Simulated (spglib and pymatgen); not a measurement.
**Tm(Fe₂Si)₂ in P4₂/mnm**

Space group P4₂/mnm (No. 136); a = b = 7.0401 Å, c = 3.7616 Å, α = β = γ = 90.00°

```csv
atom,site,symmetry,x,y,z
Tm,2a,m.mm,0.0000,0.0000,0.0000
Fe,8i,m..,0.1472,0.5862,0.0000
Si,4f,m.2m,0.7192,0.7192,0.0000
```

In the conventional cell, repeated periodically, the Tm atom at (0.0000, 0.0000, 0.0000) of the first cell is removed; no atom relaxes.

**Question.** What space group results, and how do the sites split?

**Answer.** Orthorhombic, point group mmm (order 8, from 16), Pearson symbol oS26. Geometry alone; nothing is said of energy. Sites in one of the equivalent settings:

Space group Cmmm (No. 65); a = b = 9.956 Å, c = 3.762 Å, α = β = γ = 90.00°

```csv
atom,site,symmetry,x,y,z
Tm,2c,mmm,0.0000,0.5000,0.5000
Fe,8q,..m,0.1333,0.2195,0.5000
Fe,8p,..m,0.2805,0.1333,0.0000
Si,4h,2mm,0.2807,0.5000,0.5000
Si,4i,m2m,0.0000,0.2807,0.0000
```

Coordinates from mp-1104799 of the Materials Project (computed, not measured). Analysis: spglib and pymatgen, 0.01 Å.
